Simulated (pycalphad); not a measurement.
CALPHAD calculation (pycalphad, COST 507 light-alloy database (1999)), 1 atm. The database dates from 1999; later assessments differ in places, in temperatures and in the compounds included. Phase fractions are per mole of atoms.

Question: Compare equilibrium and Scheil-Gulliver solidification of Zn-38.46Al (at.%).

Answer: Both start at the liquidus, 758 K. In full equilibrium the last liquid goes at 673 K (range 85 K), and at 670 K the alloy holds FCC_A1. With no diffusion in the solid (Scheil-Gulliver, steps of 2 K) the liquid lasts to an invariant point at 654 K (range 104 K), where the last 0.41 of it freezes; the solid then holds FCC_A1 0.71, HCP_ZN 0.29.

| last step ahead of the change, T (K) | liquid left there | liquid composition there (at.%) | solids forming below it |
|---|---|---|---|
| 758 | 1.00 | 38.5 Al | FCC_A1 |
| 654 | 0.41 | 11.7 Al | FCC_A1 + HCP_ZN |
Solids once formed stay as they are in this model, so peritectic reactions do not proceed; the changes are located to one step.

FCC_A1 is fcc; HCP_ZN is hcp (Zn).
